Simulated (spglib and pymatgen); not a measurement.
```cif
data_C8Ni26Tb8
_chemical_formula_sum 'Tb8 Ni26 C8'
_space_group_name_H-M_alt 'Cmmm'
_space_group_IT_number 65
_space_group_name_Hall '-C 2 2'
_cell_length_a 11.75204
_cell_length_b 12.01913
_cell_length_c 3.88171
_cell_angle_alpha 90.000
_cell_angle_beta 90.000
_cell_angle_gamma 90.000
loop_
_space_group_symop_operation_xyz
  'x, y, z'
  '-x, -y, -z'
  '-x, -y, z'
  'x, y, -z'
  'x, -y, -z'
  '-x, y, z'
  '-x, y, -z'
  'x, -y, z'
  'x+1/2, y+1/2, z'
  '-x+1/2, -y+1/2, -z'
  '-x+1/2, -y+1/2, z'
  'x+1/2, y+1/2, -z'
  'x+1/2, -y+1/2, -z'
  '-x+1/2, y+1/2, z'
  '-x+1/2, y+1/2, -z'
  'x+1/2, -y+1/2, z'
loop_
_atom_site_label
_atom_site_type_symbol
_atom_site_symmetry_multiplicity
_atom_site_Wyckoff_symbol
_atom_site_fract_x
_atom_site_fract_y
_atom_site_fract_z
_atom_site_occupancy
Tb1 Tb 4 j 0.50000 0.31340 0.50000 1
Tb2 Tb 4 h 0.15140 0.50000 0.50000 1
Ni1 Ni 4 f 0.25000 0.25000 0.50000 1
Ni2 Ni 2 a 0.00000 0.00000 0.00000 1
Ni3 Ni 8 p 0.10750 0.32330 0.00000 1
Ni4 Ni 8 p 0.18330 0.10870 0.00000 1
Ni5 Ni 4 h 0.37590 0.50000 0.50000 1
C1 C 4 i 0.00000 0.44330 0.00000 1
C2 C 4 e 0.25000 0.25000 0.00000 1
```

### Question
Decompose the zone-centre vibrations into irreducible representations and say which are IR or Raman active.

### Answer
Point group mmm, 21 atoms in the primitive cell, 63 modes. Γ = 8Ag + 8B1g + 4B2g + 4B3g + 4Au + 9B1u + 13B2u + 13B3u. Acoustic: B1u + B2u + B3u. IR active: 8B1u + 12B2u + 12B3u. Raman active: 8Ag + 8B1g + 4B2g + 4B3g. Silent: 4Au. (Labels as in phonopy's character tables, standard setting.)

Coordinates from mp-1191040 of the Materials Project (computed, not measured). (spglib and pymatgen; tolerance 0.01 Å.)
